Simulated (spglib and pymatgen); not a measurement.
Simulated powder pattern, Co Kα, λ = 1.79026 Å (kinematic, ideal powder, no thermal factors, no anomalous dispersion; the 14 strongest lines at most, above 1 %, up to 2θ = 90°):

```csv
2θ (°),I/Imax (%)
11.82,97
27.85,30
34.86,65
35.99,17
43.32,65
43.58,62
44.40,21
51.56,100
51.57,30
51.80,28
61.77,29
61.98,15
75.55,16
76.29,14
```

Problem. Pick the candidate that matches the pattern.
(A) Ba2CuP2O9, P2₁/m (No. 11), a = 8.4900 Å, b = 5.8224 Å, c = 9.0474 Å, α = γ = 90.00°, β = 112.20°
(B) Ba3Cu17AgP6, C2/m (No. 12), a = 17.3905 Å, b = 5.8452 Å, c = 10.4473 Å, α = γ = 90.00°, β = 123.70°
(C) BaCuP2O7, P-1 (No. 2), a = 5.2771 Å, b = 7.6675 Å, c = 7.6807 Å, α = 103.60°, β = 91.67°, γ = 95.40°

Solution. B, Ba3Cu17AgP6, C2/m (No. 12), a = 17.3905 Å, b = 5.8452 Å, c = 10.4473 Å, α = γ = 90.00°, β = 123.70°

Other candidates: Ba2CuP2O9, DFT-relaxed, Materials Project mp-1192522; BaCuP2O7, DFT-relaxed, Materials Project mp-8851.

Coordinates from mp-1228373 of the Materials Project (computed, not measured). By spglib and pymatgen, symprec 0.01 Å.
